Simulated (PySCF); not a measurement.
Gas-phase reaction: 2 SiN → Si₂N + N

Computed with PySCF (xtb for GFN2) and rigid-rotor harmonic-oscillator thermochemistry at 1 bar. 'Table' is the NASA 1993 thermochemical table (part measured, part estimated). After a fit of one offset per element over all species, the range-separated, M06-2X, PBE0/def2-QZVP and CCSD(T)/def2-TZVPP enthalpies, where run, lie to one side of the table for SiN (+118 kJ/mol), Si₂N (-17 kJ/mol): a fault of the table's entry, another state or a shared error of the levels is possible; this was not checked at source. † marks an energy on the PBE0/def2-TZVP geometry and frequencies; other levels use their own. Open shells (unrestricted): SiN (multiplicity 2), Si₂N (multiplicity 2), N (multiplicity 4). GFN2 has no spin-polarisation term. Spin-orbit splitting is ignored; it lowers the true energy and changes the entropy of Si₂N. B3LYP is the form with VWN-RPA correlation. For this reaction the table lies outside the span of B3LYP, M06-2X, PBE0, r2SCAN, ωB97M-V, ωB97X-V in their largest bases here; which side is off was not settled. The table's entry may be an old estimate for SiN, Si₂N (not checked at source).

| level | ΔH°(298 K), kJ |
|---|---|
| table | 125.4 |
| B3LYP/def2-TZVP† | -96.8 |
| GFN2-xTB | 467.1 |
| M06-2X/def2-TZVP† | [?] |
| PBE0/def2-QZVP† | [?] |
| PBE0/def2-TZVP | [?] |
| r2SCAN/def2-TZVP† | [?] |
| LDA/def2-TZVP† | -41.5 |
| ωB97M-V/def2-TZVP† | -118.5 |
| ωB97X-V/def2-TZVP† | -118.3 |

Q: Some entries are withheld; supply them.

A: 
- M06-2X/def2-TZVP†, ΔH°(298 K), kJ: -135.8
- PBE0/def2-QZVP†, ΔH°(298 K), kJ: -119.3
- PBE0/def2-TZVP, ΔH°(298 K), kJ: -123.2
- r2SCAN/def2-TZVP†, ΔH°(298 K), kJ: -108.2
